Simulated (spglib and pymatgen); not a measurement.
Simulated powder pattern, Fe Kα, λ = 1.93735 Å (kinematic, ideal powder, no thermal factors, no anomalous dispersion; the 14 strongest lines at most, above 1 %, up to 2θ = 90°):

```json
[
 {"2θ (°)": "30.55", "I/Imax (%)": "4.6"},
 {"2θ (°)": "35.07", "I/Imax (%)": "31"},
 {"2θ (°)": "40.68", "I/Imax (%)": "100"},
 {"2θ (°)": "47.19", "I/Imax (%)": "52"},
 {"2θ (°)": "54.11", "I/Imax (%)": "41"},
 {"2θ (°)": "61.88", "I/Imax (%)": "24"},
 {"2θ (°)": "63.42", "I/Imax (%)": "2.5"},
 {"2θ (°)": "66.13", "I/Imax (%)": "10"},
 {"2θ (°)": "74.58", "I/Imax (%)": "28"},
 {"2θ (°)": "78.84", "I/Imax (%)": "3.3"},
 {"2θ (°)": "80.07", "I/Imax (%)": "14"},
 {"2θ (°)": "86.70", "I/Imax (%)": "20"},
 {"2θ (°)": "88.07", "I/Imax (%)": "1.1"},
 {"2θ (°)": "88.23", "I/Imax (%)": "1.1"}
]
```

Question: Pick the candidate that matches the pattern.
(A) CeGaGe, I4₁md (No. 109), a = b = 4.2595 Å, c = 14.7053 Å, α = β = γ = 90.00°
(B) V6GaGe, Pm-3 (No. 200), a = b = c = 4.7502 Å, α = β = γ = 90.00°
(C) Ce2Ge3Rh, Pmm2 (No. 25), a = 3.9921 Å, b = 4.3838 Å, c = 7.3392 Å, α = β = γ = 90.00°
(D) GaNi2Ge3, C222₁ (No. 20), a = 5.7443 Å, b = 10.8771 Å, c = 5.7398 Å, α = β = γ = 90.00°

Answer: A, CeGaGe, I4₁md (No. 109), a = b = 4.2595 Å, c = 14.7053 Å, α = β = γ = 90.00°

Other candidates: V6GaGe, DFT-relaxed, Materials Project mp-1216436; Ce2Ge3Rh, DFT-relaxed, Materials Project mp-1226813; GaNi2Ge3, DFT-relaxed, Materials Project mp-1224885.

The structure is the DFT-relaxed one (GGA, GGA+U or r2SCAN) of Materials Project entry mp-1025144. (spglib and pymatgen; tolerance 0.01 Å.)
